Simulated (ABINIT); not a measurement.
Several settings converged on Tl (P-3m1, 2 atoms in the cell)

```
CELL_PARAMETERS angstrom
      1.72481    -2.98746     0.00000
      1.72481     2.98746     0.00000
      0.00000     0.00000     5.50344
ATOMIC_POSITIONS crystal
  Tl 0.33333 0.66667 0.25909
  Tl 0.66667 0.33333 0.75000
```

Base method: PBE, PAW (JTH v2.0 PBE PAW) (plane waves; ABINIT).

Base settings: pseudos = [Tl.GGA_PBE-JTH.xml]; ecut = 40 Ry; pawecutdg = 80 Ry; pawxcdev = 0; occopt = 7; tsmear = 0.00367493 Ha; ngkpt = 4 4 2; nshiftk = 1; shiftk = 0 0 0; potentials = JTH v2.0 PBE PAW.

The count of work is k-points × plane waves × bands × iterations; it is no time. Core times come from one kind of shared machine, to one figure; runs under 30 s give none.

**The cutoff for other potential files**

Level: DFT, PBE, plane waves, PAW (JTH v2.0 PBE PAW, sp files where given).

In this ladder: pseudos = [Tl.GGA_PBE-JTH_sp.xml]; nband = 8; potentials = JTH v2.0 PBE PAW, sp files where given. Moved along: pawecutdg.

The second cell is the first with its lattice scaled by 0.98.

The mesh stays at the base's, so the ladder's end is converged at best in this setting alone.

Only quantities that move along the ladder and can be compared are tabulated.

| ecut | free energy less the last step's (meV/atom) | energy of the compressed cell less the first (meV/atom) | count of work / last |
|---|---|---|---|
| 18 Ry | 1.78 | 85.02 | 0.12 |
| 22 Ry | 1.06 | 84.73 | 0.16 |
| 28 Ry | 0.33 | 84.56 | 0.21 |
| 34 Ry | 0.17 | 84.56 | 0.31 |
| 40 Ry | 0.10 | 84.55 | 0.40 |
| 48 Ry | 0.06 | 84.52 | 0.46 |
| 60 Ry | 0.02 | 84.52 | 0.65 |
| 80 Ry | 0.00 | 84.53 | 1.0 |

Coarsest ecut that holds the free energy within 0.5 meV/atom of the last step, with all finer ones: 28 Ry, at 0.21 of the last step's count of work; the step before is off by 1.1 meV/atom.

The energy difference between the two cells stays within 1 meV/atom of the last step's from 18 Ry on, the total only from 28 Ry on: much of the error is common to both cells and cancels.

**The cutoff for other potential files**

Level: DFT, PBE, plane waves, norm-conserving pseudopotentials (PseudoDojo nc-sr-05 PBE standard).

In this ladder: pseudos = [Tl.upf]; pawecutdg = default; pawxcdev = default; potentials = PseudoDojo nc-sr-05 PBE standard.

The second cell is the first with its lattice scaled by 0.98.

The mesh stays at the base's, so the ladder's end is converged at best in this setting alone.

Only quantities that move along the ladder and can be compared are tabulated.

```tsv
ecut	free energy less the last step's (meV/atom)	energy of the compressed cell less the first (meV/atom)	pressure (GPa)	largest difference of a force vector from the last step's (eV/Å)	count of work / last	core time / last (rough)
28 Ry	8955.87	-116.09	-201.85	0.063	0.11	–
34 Ry	2110.88	40.24	-64.81	0.033	0.15	–
42 Ry	204.20	73.28	-5.30	0.006	0.21	0.3
52 Ry	4.22	72.83	4.98	0.000	0.29	0.3
60 Ry	0.73	72.92	5.32	0.000	0.36	0.5
72 Ry	0.42	72.92	5.32	0.000	0.47	0.6
90 Ry	0.17	72.91	5.33	0.000	0.65	0.7
120 Ry	0.00	72.91	5.32	0.000	1.0	1
```

Coarsest ecut that holds the forces within 0.01 eV/Å of the last step, with all finer ones: 42 Ry, at 0.21 of the last step's count of work and about 0.3 of the last step's time; the step before is off by 0.033 eV/Å.

Coarsest ecut that holds the energy of the compressed cell less the first within 2 meV/atom of the last step, with all finer ones: 42 Ry, at 0.21 of the last step's count of work and about 0.3 of the last step's time; the step before is off by 33 meV/atom.

Coarsest ecut that holds the pressure within 0.2 GPa of the last step, with all finer ones: 60 Ry, at 0.36 of the last step's count of work; the step before is off by 0.34 GPa.

The energy difference between the two cells stays within 1 meV/atom of the last step's from 42 Ry on, the total only from 60 Ry on: much of the error is common to both cells and cancels.

At the lowest cutoff the pressure lies 207 GPa under the last step's, the usual sign of Pulay stress in an incomplete plane-wave basis.

**The relaxed cell against the cutoff**

On Tl (P6_3/mmc, 2 atoms in the cell): atoms on their sites.

In this ladder: kptopt = 1; toldfe = default; tolvrs = 1e-11; ionmov = 2; ntime = 40; tolmxf = 0.0001 Ha/bohr; optcell = 2; dilatmx = 1.08; ecutsm = 0.5 Ha. Moved along: pawecutdg.

The mesh stays at the base's, so the ladder's end is converged at best in this setting alone.

Only quantities that move along the ladder and can be compared are tabulated.

| ecut | relaxed volume (Å³/atom) | relaxation steps | core time / last (rough) |
|---|---|---|---|
| 20 Ry | 32.242 | 11 | 0.4 |
| 24 Ry | 32.751 | 10 | 0.4 |
| 28 Ry | 32.813 | 10 | 0.4 |
| 34 Ry | 32.766 | 11 | 0.5 |
| 40 Ry | 32.736 | 10 | 0.7 |
| 48 Ry | 32.821 | 10 | 0.7 |
| 60 Ry | 32.832 | 10 | 1 |
| 80 Ry | 32.806 | 10 | 1 |

Coarsest ecut that holds the relaxed volume within 0.164 Å³/atom of the last step, with all finer ones: 24 Ry, at about 0.4 of the last step's time; the step before is off by 0.56 Å³/atom.

At the lowest cutoff the cell relaxes to a volume 1.7 % smaller than at the highest.

On the base run: the starting cell has typed, rounded lattice constants, without a prior relaxation at this level. Its lattice was rescaled by up to half a per cent. One atom was moved a little off its site on purpose. Without a gap this mesh is coarse (it stands for a supercell whose shortest vector is 11 Å).
